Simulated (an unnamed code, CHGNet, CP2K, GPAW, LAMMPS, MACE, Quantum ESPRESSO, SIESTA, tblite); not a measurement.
# Glassy 85GeO2-7MgO-7K2O (mol %) (79 atoms) in CP2K, part 2 of 2

How do the settings of CP2K change the result for glassy 85GeO2-7MgO-7K2O (mol %) (79 atoms)? A plane-wave run serves as the yardstick.

Program: CP2K 2026.2; the method stands at each step. Banners, paths, timers and routine set-up lines are dropped from the logs unmarked, and long logs keep their key lines alone; longer cuts are marked.

So far. Step 2 (PBE, DZVP-MOLOPT-SR, 1200/50 Ry, OT DIIS): Forces lie 11 % from the reference's. Step 3 (PBE, DZVP-MOLOPT-SR, 420/50 Ry, OT DIIS): Against the first run (11 %), the force difference from the reference is 29 %: the grid matters here.

## 4. Another try, on a changed input

Level of this step: Kohn-Sham DFT, PBE, GTH-PBE pseudopotentials, Gaussian and plane waves, DZVP-MOLOPT-SR-GTH, orbital transformation (CP2K).

Contents of input.inp:

```
&GLOBAL
  PROJECT cell
  RUN_TYPE ENERGY_FORCE
  PRINT_LEVEL LOW
&END GLOBAL
&FORCE_EVAL
  METHOD QS
  STRESS_TENSOR ANALYTICAL
  &DFT
    BASIS_SET_FILE_NAME BASIS_MOLOPT
    POTENTIAL_FILE_NAME GTH_POTENTIALS
    &MGRID
      CUTOFF 1200
      REL_CUTOFF 50
      NGRIDS 5
    &END MGRID
    &QS
      EPS_DEFAULT 1.0E-12
    &END QS
    &SCF
      SCF_GUESS ATOMIC
      EPS_SCF 1.0E-06
      MAX_SCF 25
      &OT
        MINIMIZER DIIS
        PRECONDITIONER FULL_ALL
        ENERGY_GAP 0.001
      &END OT
      &OUTER_SCF
        EPS_SCF 1.0E-06
        MAX_SCF 1
      &END OUTER_SCF
      &PRINT
        &RESTART OFF
        &END RESTART
      &END PRINT
    &END SCF
    &XC
      &XC_FUNCTIONAL PBE
      &END XC_FUNCTIONAL
    &END XC
    &PRINT
      &MULLIKEN ON
      &END MULLIKEN
      &HIRSHFELD ON
        SHAPE_FUNCTION DENSITY
      &END HIRSHFELD
      &MO_CUBES
        NHOMO 1
        NLUMO 4
        WRITE_CUBE F
      &END MO_CUBES
    &END PRINT
  &END DFT
  &SUBSYS
    &CELL
      A 10.74457 0.00000 0.00000
      B 0.00000 10.74457 0.00000
      C 0.00000 0.00000 10.74457
    &END CELL
    &COORD
      Ge 17.00116 12.79072 2.92885
      Ge 3.34407 6.16694 19.69469
      Ge 18.57431 19.44414 8.30597
      Ge 3.95867 18.76030 5.02707
      Ge 16.86553 7.14214 4.19420
      Ge 2.49841 12.91376 6.10542
      Ge 5.50523 19.19501 14.07880
      Ge 10.40743 5.17021 10.94265
      Ge 4.40881 4.67865 11.23218
      Ge 9.83120 0.26233 6.50805
      Ge 9.78775 13.52653 19.44475
      Ge 15.15349 9.32340 9.91262
      Ge 12.92350 8.87691 17.37699
      Ge 14.09566 3.24458 16.00301
      Ge 2.55810 13.55943 12.51377
      Ge 3.14042 6.73911 5.35437
      Ge 14.88447 1.08403 3.29879
      Ge 11.20903 14.62315 5.21143
      Ge 11.63907 17.88296 15.01969
      Ge 16.60503 15.02944 12.74219
[... 55 atom lines left out ...]
      O 3.48356 9.88663 5.65731
      O 11.03320 15.65196 17.28359
      O 11.90891 10.86732 19.80514
      O 12.25063 7.70131 10.20175
    &END COORD
    &KIND Ge
      BASIS_SET DZVP-MOLOPT-SR-GTH-q4
      POTENTIAL GTH-PBE-q4
    &END KIND
    &KIND Mg
      BASIS_SET DZVP-MOLOPT-SR-GTH-q10
      POTENTIAL GTH-PBE-q10
    &END KIND
    &KIND K
      BASIS_SET DZVP-MOLOPT-SR-GTH-q9
      POTENTIAL GTH-PBE-q9
    &END KIND
    &KIND O
      BASIS_SET DZVP-MOLOPT-SR-GTH-q6
      POTENTIAL GTH-PBE-q6
    &END KIND
  &END SUBSYS
  &PRINT
    &FORCES ON
    &END FORCES
    &STRESS_TENSOR ON
    &END STRESS_TENSOR
  &END PRINT
&END FORCE_EVAL
```

Run with:

```bash
$ OMP_NUM_THREADS=1 cp2k.psmp -i input.inp > output.txt
```

Numbers of over 12 decimals in the logs are rounded to 6 here.

Output:

```text
CP2K| version string:                                       CP2K version 2026.2
 CP2K| Input file name                                                 input.inp
 GLOBAL| Basis set file name                                        BASIS_MOLOPT
 GLOBAL| Potential file name                                      GTH_POTENTIALS
 GLOBAL| Run type                                                   ENERGY_FORCE
 GLOBAL| Total number of message passing processes                             1
 GLOBAL| Number of threads for this process                                    1
 TOTAL NUMBERS AND MAXIMUM NUMBERS
  Total number of            - Atomic kinds:                                   4
                             - Atoms:                                         79
[... lines left out ...]
 Number of electrons:                                                        448
[... lines left out ...]
  Step     Update method      Convergence         Total energy    Change
[... lines left out ...]
  Total energy:                                             -1087.110459
[... lines left out ...]
  Precond_solver : DEFAULT
  stepsize       :    0.15000000                  energy_gap     :    0.00100000
  eps_taylor     :   0.10000E-15                  max_taylor     :             4
  ----------------------------------- OT ---------------------------------------
  Step     Update method      Convergence         Total energy    Change
[...]
24 OT DIIS     0.15E+00     0.00079195     -1087.7633024963 -6.05E-04
    25 OT DIIS     0.15E+00     0.00046657     -1087.7643200685 -1.02E-03
  Leaving inner SCF loop after reaching    25 steps.
  Electronic density on regular grids:       -448.0000000005       -0.0000000005
  Core density on regular grids:              447.9999999996       -0.0000000004
  Total charge density on r-space grids:       -0.0000000010
  Total charge density g-space grids:          -0.0000000010
  Overlap energy of the core charge distribution:               2.524360
  Self energy of the core charge distribution:              -2789.742922
  Core Hamiltonian energy:                                    842.832534
  Hartree energy:                                            1101.221589
  Exchange-correlation energy:                               -244.599881
  Total energy:                                             -1087.764320
  outer SCF iter =    2 RMS gradient =   0.47E-03 energy =      -1087.7643200685
  outer SCF loop FAILED to converge after    2 iterations or   50 steps
 *   ___                                                                       *
 *  /   \                                                                      *
 * [ABORT]                                                                     *
 *  \___/     SCF run NOT converged. To continue the calculation regardless,   *
 *    |             please set the keyword IGNORE_CONVERGENCE_FAILURE.         *
 *  O/|                                                                        *
 * /| |                                                                        *
```

The run stopped without converging, so its numbers are no property of the system. The fault in the input: coordinates in bohr read as angstrom (coordinates scaled by 1.8897).

## 5. All runs compared

Differences are against the plane-wave reference, forces as r.m.s. over components; share is that over the reference's r.m.s. force, slope the least-squares factor from reference forces to these. Total energies of different programs have different zeros and aren't compared.

```tsv
run	Δ force, r.m.s. (meV/Å)	share (%)	slope	Δ pressure (GPa)	Δ gap (eV)	cores
reference	-	-	-	-	-	4
CP2K PBE, DZVP-MOLOPT-SR, 1200/50 Ry, OT DIIS	130	11.0	1.018	0.895	-0.18	1
CP2K PBE, DZVP-MOLOPT-SR, 420/50 Ry, OT DIIS (coarse)	338	28.6	1.005	0.976	-0.180	2
```

Rows marked coarse were listed beforehand as settings not expected to be converged; some can still land near the reference.

Within one program, basis, potentials and functional, energies share a zero. Each run against its twin at the usual cutoff or grid and solver:

```tsv
run	twin	Δ energy (meV/atom)	Δ force, r.m.s. (meV/Å)
CP2K PBE, DZVP-MOLOPT-SR, 420/50 Ry, OT DIIS	DZVP-MOLOPT-SR, 1200/50 Ry, OT DIIS	-5.25	358
```

Further runs of this program without a result: CP2K PBE, DZVP-MOLOPT-SR, 1200/50 Ry, SIGN filter 1e-03, SCF 1e-04 (ended with an error or stopped unconverged).

## 6. What came out

| Property | Result |
| --- | --- |
| nearest in forces | CP2K PBE, DZVP-MOLOPT-SR, 1200/50 Ry, OT DIIS, 11 % |

The PBE run in local orbitals, coarse settings apart, differs by 11 % (CP2K PBE, DZVP-MOLOPT-SR, 1200/50 Ry, OT DIIS); basis, grid and potentials can all enter. Runs with settings chosen to be coarse differ by 29 % (CP2K PBE, DZVP-MOLOPT-SR, 420/50 Ry, OT DIIS), their programs' other errors included. At the same functional, the gap of these runs lies 0.18 eV below the reference's 1.03 eV. The potentials hold different valence shells: 662 electrons in the reference, 448 in CP2K with DZVP-MOLOPT-SR; this bears on differences. The reference's pressure holds the uncorrected Pulay stress of its 60 Ry basis, so small pressure differences, and their order, may be the reference's own error. The quench rate of 20 K/ps is many orders above laboratory rates, so the cell is likely richer in defects and strain than a real sample. The network of bonds at the start is that of the classical potential that made the cell, and needn't be the one that DFT or experiment would give. The electronic-structure runs sample only Γ, in a cell whose shortest periodic width is 11 Å.

[Also dropped from logs without a mark: logging warnings of Python, and SIESTA's first energy breakdown and zero terms.]

[Logs are printed without paths, hosts, clocks, repeated set-up lines and the standing remarks that a program may print on its own settings, such as how far it seeks lower states.]

[Hosts, paths, dates, database ids (printed as entryN), source tags and the programs' standing remarks are cut or masked in the printed files.]

[This study's Quantum ESPRESSO runs used version 7.5.]
